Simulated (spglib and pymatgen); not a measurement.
TlSnI₃ in Cmcm

Space group Cmcm (No. 63); a = 4.6103 Å, b = 15.0917 Å, c = 11.7908 Å, α = β = γ = 90.00°

```
atom  site  symmetry       x       y       z
----  ----  --------  ------  ------  ------
Tl      4c       m2m  0.0000  0.2484  0.2500
Sn      4a     2/m..  0.0000  0.0000  0.0000
I       8f       m..  0.0000  0.6396  0.0571
I       4c       m2m  0.0000  0.0778  0.7500
```

Task: List all atoms of the conventional cell.

Result: 20 atoms, in fractional coordinates:

```
atom       x       y       z
----  ------  ------  ------
Tl    0.0000  0.2484  0.2500
Tl    0.0000  0.7516  0.7500
Tl    0.5000  0.2516  0.7500
Tl    0.5000  0.7484  0.2500
Sn    0.0000  0.0000  0.0000
Sn    0.0000  0.0000  0.5000
Sn    0.5000  0.5000  0.0000
Sn    0.5000  0.5000  0.5000
I     0.0000  0.3604  0.5571
I     0.0000  0.3604  0.9429
I     0.0000  0.6396  0.0571
I     0.0000  0.6396  0.4429
I     0.5000  0.1396  0.0571
I     0.5000  0.1396  0.4429
I     0.5000  0.8604  0.5571
I     0.5000  0.8604  0.9429
I     0.0000  0.0778  0.7500
I     0.0000  0.9222  0.2500
I     0.5000  0.4222  0.2500
I     0.5000  0.5778  0.7500
```

Coordinates from mp-1205533 of the Materials Project (computed, not measured). Analysis: spglib and pymatgen, 0.01 Å.
